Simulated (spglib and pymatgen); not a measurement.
Data:

```cif
data_O6Pb2SbTm
_chemical_formula_sum 'Tm1 Sb1 Pb2 O6'
_space_group_name_H-M_alt 'P 1'
_space_group_IT_number 1
_cell_length_a 5.86582
_cell_length_b 5.86582
_cell_length_c 5.94056
_cell_angle_alpha 119.904
_cell_angle_beta 119.904
_cell_angle_gamma 60.333
loop_
_space_group_symop_operation_xyz
  'x, y, z'
loop_
_atom_site_label
_atom_site_type_symbol
_atom_site_fract_x
_atom_site_fract_y
_atom_site_fract_z
_atom_site_occupancy
Tm1 Tm 0.00000 0.00000 0.00000 1
Sb1 Sb 0.50000 0.50000 0.50000 1
Pb1 Pb 0.24678 0.24678 0.73244 1
Pb2 Pb 0.75322 0.75322 0.26756 1
O1 O 0.73675 0.73675 0.80782 1
O2 O 0.26325 0.26325 0.19218 1
O3 O 0.69921 0.21755 0.69384 1
O4 O 0.30079 0.78245 0.30616 1
O5 O 0.78245 0.30079 0.30616 1
O6 O 0.21755 0.69921 0.69384 1
```

**Question.** Reduce this cell to its standard setting and name the space group.

**Answer.** Monoclinic, point group 2/m, Pearson symbol mS20; the primitive cell holds 10 atoms. Sites, in one of the equivalent choices of origin:

Space group C2/m (No. 12); a = 10.1428 Å, b = 5.8953 Å, c = 5.9406 Å, α = 90.00°, β = 125.21°, γ = 90.00°

| atom | site | symmetry | x | y | z |
|---|---|---|---|---|---|
| Tm | 2a | 2/m | 0.0000 | 0.0000 | 0.0000 |
| Sb | 2d | 2/m | 0.0000 | 0.5000 | 0.5000 |
| Pb | 4i | m | 0.2468 | 0.0000 | 0.7324 |
| O | 4i | m | 0.2632 | 0.0000 | 0.1922 |
| O | 8j | 1 | 0.0416 | 0.2592 | 0.3062 |

Structure: Materials Project mp-1079670, relaxed with DFT. By spglib and pymatgen, symprec 0.01 Å.
